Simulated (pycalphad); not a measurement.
CALPHAD calculation (pycalphad, COST 507 light-alloy database (1999)), 1 atm. The database dates from 1999; later assessments differ in places, in temperatures and in the compounds included. Phase fractions are per mole of atoms.

### Question
Give the equilibrium state of Cr-54.51Zn (wt.%) at 1100 K.

### Answer
liquid, fraction 0.507, with 97.1 Zn wt.%; bcc, fraction 0.493, with <0.01 Zn wt.%.

### Question
Give the equilibrium state of Cr-54.51Zn (wt.%) at 600 K.

### Answer
CRZN13, fraction 0.526, with 94.2 Zn wt.%; bcc, fraction 0.474, with 0.01 Zn wt.%.

Database names, with the compositions (at.%) that they take in these runs: CRZN13: Zn 93 Cr 7.
